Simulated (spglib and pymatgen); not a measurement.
Space group P-31m (No. 162); a = b = 5.1266 Å, c = 7.5163 Å, α = β = 90.00°, γ = 120.00°

| atom | site | symmetry | x | y | z |
|---|---|---|---|---|---|
| Nb | 1a | -3.m | 0.0000 | 0.0000 | 0.0000 |
| Hg | 1b | -3.m | 0.0000 | 0.0000 | 0.5000 |
| Hg | 2d | 3.2 | 0.3333 | 0.6667 | 0.5000 |
| F | 6k | ..m | 0.3032 | 0.3032 | 0.8469 |

Question: Which reflections appear in the electron diffraction pattern down [211]?

Answer: one of each Friedel pair, out to 0.80 1/Å (kinematic intensities, thin crystal, no double diffraction; above 0.5 % of the strongest):

| hkl | g (1/Å) | d (Å) | I (%) |
|---|---|---|---|
| 1 -1 -1 | 0.262 | 3.823 | 11 |
| 0 1 -1 | 0.262 | 3.823 | 11 |
| 1 0 -2 | 0.349 | 2.868 | 5.6 |
| 1 -2 0 | 0.390 | 2.563 | 100 |
| 2 -2 -2 | 0.523 | 1.911 | 3.9 |
| 0 2 -2 | 0.523 | 1.911 | 3.9 |
| 2 -1 -3 | 0.558 | 1.792 | 24 |
| 1 1 -3 | 0.558 | 1.792 | 14 |
| 2 -3 -1 | 0.611 | 1.638 | 4.0 |
| 1 -3 1 | 0.611 | 1.638 | 0.5 |
| 2 0 -4 | 0.697 | 1.434 | 2.7 |
| 2 -4 0 | 0.780 | 1.282 | 31 |
| 3 -3 -3 | 0.785 | 1.274 | 36 |
| 0 3 -3 | 0.785 | 1.274 | 36 |
| 3 -2 -4 | 0.799 | 1.252 | 2.6 |
| 1 2 -4 | 0.799 | 1.252 | 0.7 |

The structure is the DFT-relaxed one (GGA, GGA+U or r2SCAN) of Materials Project entry mp-28357. Worked out with spglib and pymatgen to 0.01 Å.
